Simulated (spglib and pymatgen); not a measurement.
Space group P6₃/mmc (No. 194); a = 5.236 Å, b = 5.236 Å, c = 8.635 Å, α = 90.00°, β = 90.00°, γ = 120.00°

```json
[
 {"atom": "Sc", "site": "4f", "symmetry": "3m.", "x": "0.3333", "y": "0.6667", "z": "0.0623"},
 {"atom": "Tc", "site": "2a", "symmetry": "-3m.", "x": "0.0000", "y": "0.0000", "z": "0.0000"},
 {"atom": "Tc", "site": "6h", "symmetry": "mm2", "x": "0.3440", "y": "0.1720", "z": "0.2500"}
]
```

Q: Describe the stacking of atomic layers parallel to (100) and the surface mesh of an ideal cut.

A: Surface mesh 5.236 Å × 8.635 Å, angle 90.0°, area 45.21 Å². The stacking repeats (up to a lateral shift) every 4.534 Å. Layers (atoms within 0.1 Å grouped), per mesh:

```csv
layer,height (Å),atoms,gap to next (Å)
1,0.03,Tc Sc2,0.75
2,0.78,Tc2,0.78
3,1.56,Tc2,0.78
4,2.34,Tc2,0.75
5,3.09,Sc2 Tc,1.48
```

Coordinates from mp-1101860 of the Materials Project (computed, not measured). Analysis: spglib and pymatgen, 0.01 Å.
